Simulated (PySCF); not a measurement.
Gas-phase reaction: GaCl2 + 2 HCl = GaH2Cl + 3 Cl

Method: PySCF energies (xtb for GFN2) plus ideal-gas RRHO corrections (1 bar). † marks an energy on the PBE0/def2-TZVP geometry and frequencies; other levels use their own. Open shells (unrestricted): GaCl2 (multiplicity 2), Cl (multiplicity 2); the rest are closed-shell singlets. GFN2 has no spin-polarisation term. Spin-orbit splitting is ignored; it lowers the true energy and changes the entropy of Cl. Ga: all electrons, no relativistic terms. GaCl2, GaH2Cl: computed as isolated molecules; such fragments, hydroxides, amides, oligomers or adducts are transient or little studied in the gas.

HF/def2-TZVP† gives ΔH°(298 K) = 440 kJ.

What do PBE0/def2-TZVP, GFN2-xTB, PBE0/def2-QZVP† give?

PBE0/def2-TZVP: 642 kJ; GFN2-xTB: 650 kJ; PBE0/def2-QZVP†: 646 kJ. For scale, ΔH°(298 K) is 440 kJ at this level, 641 kJ at ωB97M-V/def2-TZVP†, and runs from 387 to 760 kJ over the 20 levels computed.
